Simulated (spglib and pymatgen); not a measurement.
Total pair distribution g(r) of the ideal crystal, all pairs weighted alike, broadened by a Gaussian of σ = 0.08 Å:

```tsv
r (Å)	g(r)
2.3	0.00
2.4	0.02
2.5	0.30
2.6	1.37
2.7	2.04
2.8	2.99
2.9	4.93
3.0	3.30
3.1	1.17
3.2	0.71
3.3	0.63
3.4	1.16
3.5	0.81
3.6	0.17
3.7	0.23
3.8	0.91
3.9	1.56
4.0	0.76
4.1	0.31
4.2	0.32
4.3	0.16
4.4	0.41
4.5	0.63
4.6	0.54
4.7	0.64
4.8	1.17
4.9	1.87
5.0	1.30
5.1	0.78
5.2	1.05
5.3	1.23
5.4	1.38
5.5	2.64
5.6	2.44
5.7	1.03
5.8	0.75
5.9	0.81
6.0	0.80
```

### Question
Pick the candidate that matches the pair distribution.
(A) Zr2Al3, Fdd2 (No. 43), a = 9.5809 Å, b = 13.9346 Å, c = 5.5653 Å, α = β = γ = 90.00°
(B) ZrAl2, P6₃/mmc (No. 194), a = b = 5.2756 Å, c = 8.7387 Å, α = β = 90.00°, γ = 120.00°
(C) ZrSi2, Cmcm (No. 63), a = 3.6835 Å, b = 14.8711 Å, c = 3.6732 Å, α = β = γ = 90.00°
(D) Zr2Al, P6₃/mmc (No. 194), a = b = 4.8998 Å, c = 5.9357 Å, α = β = 90.00°, γ = 120.00°

### Answer
A, Zr2Al3, Fdd2 (No. 43), a = 9.5809 Å, b = 13.9346 Å, c = 5.5653 Å, α = β = γ = 90.00°

Other candidates: Zr2Al, DFT-relaxed, Materials Project mp-2557; ZrAl2, DFT-relaxed, Materials Project mp-2772; ZrSi2, DFT-relaxed, Materials Project mp-1515.

Structure: Materials Project mp-1482, relaxed with DFT. Worked out with spglib and pymatgen to 0.01 Å.
